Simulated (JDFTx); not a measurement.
An input for JDFTx (a modified build) (NbRh(001), soft-sphere model, water, 1 M KCl; bohr, hartree) and the course of its log:

```
lattice \
  5.3983239284 0.0000000000 0.0000000000 \
  0.0000000000 5.3983239284 0.0000000000 \
  0.0000000000 0.0000000000 44.9754817661
coords-type Lattice
ion Nb 0.0000000000 0.0000000000 -0.0815203780 0
ion Nb 0.0000000000 0.0000000000 0.0815203780 0
ion Rh 0.5000000000 0.5000000000 -0.1562711196 0
ion Rh 0.5000000000 0.5000000000 0.0000000000 0
ion Rh 0.5000000000 0.5000000000 0.1562711196 0
ion-species pseudo/nb_pbe_v1.upf
ion-species pseudo/rh_pbe_v1.4.upf
elec-cutoff 20 100
elec-ex-corr gga-PBE
coulomb-interaction Slab 001
coulomb-truncation-embed 0 0 0
kpoint-folding 8 8 1
elec-smearing Fermi 0.01
elec-n-bands 48
target-mu -0.056594
electronic-scf nIterations 100 energyDiffThreshold 1e-07
fluid LinearPCM
pcm-variant SoftSphere
fluid-solvent H2O
fluid-cation K+ 1
fluid-anion Cl- 1
fluid-minimize nIterations 400 knormThreshold 1e-12
wavefunction read f1.wfns
elec-initial-eigenvals f1.eigenvals
elec-initial-fillings read f1.fillings
fluid-initial-state f1.fluidState
dump-name f1_u0.$VAR
dump End State Ecomponents EigStats BandEigs Forces ElecDensity IonicPositions Fillings Kpoints Dtot FluidDebug BoundCharge FluidDensity
```

```
[one cycle in 5 is shown, and the last three; fluid-solver lines are left out]
	FillingsUpdate:  mu: -0.056594000  nElectrons: 74.436836
SCF: Cycle:  0   G: -355.132665314143026   dG: +5.967e-01   |Residual|: 2.060e-01   |deigs|: 9.315e-06
	FillingsUpdate:  mu: -0.056594000  nElectrons: 72.212112
SCF: Cycle:  5   G: -355.715069112914364   dG: -5.868e-02   |Residual|: 5.026e-02   |deigs|: 3.456e-03
	FillingsUpdate:  mu: -0.056594000  nElectrons: 71.630422
SCF: Cycle: 10   G: -355.735988435615639   dG: +4.961e-04   |Residual|: 1.821e-02   |deigs|: 1.044e-03
	FillingsUpdate:  mu: -0.056594000  nElectrons: 72.012644
SCF: Cycle: 15   G: -355.738390360129301   dG: +1.278e-03   |Residual|: 1.275e-02   |deigs|: 8.460e-04
	FillingsUpdate:  mu: -0.056594000  nElectrons: 71.936093
SCF: Cycle: 20   G: -355.738432658867680   dG: +4.059e-03   |Residual|: 8.879e-03   |deigs|: 3.417e-03
	FillingsUpdate:  mu: -0.056594000  nElectrons: 71.944898
SCF: Cycle: 25   G: -355.734518681648183   dG: +4.493e-03   |Residual|: 1.877e-02   |deigs|: 3.265e-03
	FillingsUpdate:  mu: -0.056594000  nElectrons: 71.875887
SCF: Cycle: 30   G: -355.736779929597617   dG: +1.482e-03   |Residual|: 1.340e-02   |deigs|: 1.284e-03
	FillingsUpdate:  mu: -0.056594000  nElectrons: 72.163998
SCF: Cycle: 35   G: -355.742420374108747   dG: +5.853e-03   |Residual|: 7.281e-03   |deigs|: 5.309e-03
	FillingsUpdate:  mu: -0.056594000  nElectrons: 72.630136
SCF: Cycle: 40   G: -355.747155310091557   dG: +1.587e-03   |Residual|: 1.490e-02   |deigs|: 8.290e-04
	FillingsUpdate:  mu: -0.056594000  nElectrons: 71.875080
SCF: Cycle: 45   G: -355.738415454421613   dG: +1.884e-03   |Residual|: 5.887e-03   |deigs|: 1.771e-03
	FillingsUpdate:  mu: -0.056594000  nElectrons: 71.825531
SCF: Cycle: 50   G: -355.737732819584210   dG: -1.476e-04   |Residual|: 5.244e-03   |deigs|: 1.664e-04
	FillingsUpdate:  mu: -0.056594000  nElectrons: 71.767698
SCF: Cycle: 55   G: -355.736786832903988   dG: +1.361e-03   |Residual|: 6.791e-03   |deigs|: 1.325e-03
	FillingsUpdate:  mu: -0.056594000  nElectrons: 71.884361
SCF: Cycle: 60   G: -355.738893260146824   dG: +7.354e-04   |Residual|: 4.831e-03   |deigs|: 7.415e-04
	FillingsUpdate:  mu: -0.056594000  nElectrons: 72.068268
SCF: Cycle: 65   G: -355.742278807433991   dG: +6.602e-04   |Residual|: 7.174e-03   |deigs|: 5.201e-04
	FillingsUpdate:  mu: -0.056594000  nElectrons: 71.792519
SCF: Cycle: 70   G: -355.737175592999563   dG: -8.332e-04   |Residual|: 7.229e-03   |deigs|: 9.281e-04
	FillingsUpdate:  mu: -0.056594000  nElectrons: 72.035789
SCF: Cycle: 75   G: -355.741365236064496   dG: +4.721e-03   |Residual|: 5.889e-03   |deigs|: 4.274e-03
	FillingsUpdate:  mu: -0.056594000  nElectrons: 71.794604
SCF: Cycle: 80   G: -355.737129888260540   dG: +2.952e-04   |Residual|: 6.638e-03   |deigs|: 3.479e-04
	FillingsUpdate:  mu: -0.056594000  nElectrons: 72.514139
SCF: Cycle: 85   G: -355.749034549997475   dG: +1.406e-03   |Residual|: 1.048e-02   |deigs|: 8.714e-04
	FillingsUpdate:  mu: -0.056594000  nElectrons: 71.599433
SCF: Cycle: 90   G: -355.730915896647161   dG: +1.090e-04   |Residual|: 4.515e-02   |deigs|: 9.526e-05
	FillingsUpdate:  mu: -0.056594000  nElectrons: 71.977917
SCF: Cycle: 95   G: -355.741136325797413   dG: +1.467e-03   |Residual|: 6.700e-03   |deigs|: 1.584e-03
	FillingsUpdate:  mu: -0.056594000  nElectrons: 72.005772
SCF: Cycle: 97   G: -355.741531762806744   dG: +1.518e-03   |Residual|: 6.713e-03   |deigs|: 1.802e-03
	FillingsUpdate:  mu: -0.056594000  nElectrons: 71.953247
SCF: Cycle: 98   G: -355.740355507324580   dG: +1.176e-03   |Residual|: 5.515e-03   |deigs|: 1.461e-03
	FillingsUpdate:  mu: -0.056594000  nElectrons: 71.919590
SCF: Cycle: 99   G: -355.739618096421452   dG: +7.374e-04   |Residual|: 5.016e-03   |deigs|: 7.547e-04
SCF: None of the convergence criteria satisfied after 100 iterations.
IonicMinimize: Iter:   0  G: -355.739618096421452  |grad|_K:  0.000e+00
IonicMinimize: Converged (|grad|_K<1.000000e-04).
```

This run gave no converged result. The electronic loop ended without meeting its threshold, so the last energy, electron count and forces aren't results.
